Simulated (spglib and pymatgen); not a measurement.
## Ho5Si3C: one structure

```yaml
crystal:
  lattice:
    - [8.43746, 0.00000, 0.00000]
    - [-4.21873, 7.30705, 0.00000]
    - [0.00000, 0.00000, 6.33307]
  atoms:
    - { symbol: Ho, position: [0.66667, 0.33333, 0.00000] }
    - { symbol: Ho, position: [0.33333, 0.66667, 0.00000] }
    - { symbol: Ho, position: [0.33333, 0.66667, 0.50000] }
    - { symbol: Ho, position: [0.66667, 0.33333, 0.50000] }
    - { symbol: Ho, position: [0.77600, 0.77600, 0.75000] }
    - { symbol: Ho, position: [0.22400, 0.22400, 0.25000] }
    - { symbol: Ho, position: [0.00000, 0.77600, 0.25000] }
    - { symbol: Ho, position: [0.00000, 0.22400, 0.75000] }
    - { symbol: Ho, position: [0.22400, 0.00000, 0.75000] }
    - { symbol: Ho, position: [0.77600, 0.00000, 0.25000] }
    - { symbol: Si, position: [0.40704, 0.40704, 0.75000] }
    - { symbol: Si, position: [0.59296, 0.59296, 0.25000] }
    - { symbol: Si, position: [0.00000, 0.40704, 0.25000] }
    - { symbol: Si, position: [0.00000, 0.59296, 0.75000] }
    - { symbol: Si, position: [0.59296, 0.00000, 0.75000] }
    - { symbol: Si, position: [0.40704, 0.00000, 0.25000] }
    - { symbol: C, position: [0.00000, 0.00000, 0.00000] }
    - { symbol: C, position: [0.00000, 0.00000, 0.50000] }
```

Task: Write the same structure as an XYZ file.

Result: 
```xyz
18
Lattice="8.4375 0.0000 0.0000 -4.2187 7.3071 0.0000 0.0000 0.0000 6.3331" Properties=species:S:1:pos:R:3 pbc="T T T"
Ho     4.2187     2.4357     0.0000
Ho     0.0000     4.8714     0.0000
Ho     0.0000     4.8714     3.1665
Ho     4.2187     2.4357     3.1665
Ho     3.2737     5.6703     4.7498
Ho     0.9450     1.6368     1.5833
Ho    -3.2737     5.6703     1.5833
Ho    -0.9450     1.6368     4.7498
Ho     1.8900     0.0000     4.7498
Ho     6.5475     0.0000     1.5833
Si     1.7172     2.9743     4.7498
Si     2.5015     4.3328     1.5833
Si    -1.7172     2.9743     1.5833
Si    -2.5015     4.3328     4.7498
Si     5.0031     0.0000     4.7498
Si     3.4344     0.0000     1.5833
C      0.0000     0.0000     0.0000
C      0.0000     0.0000     3.1665
```

Structure: Materials Project mp-1106179, relaxed with DFT. (spglib and pymatgen; tolerance 0.01 Å.)
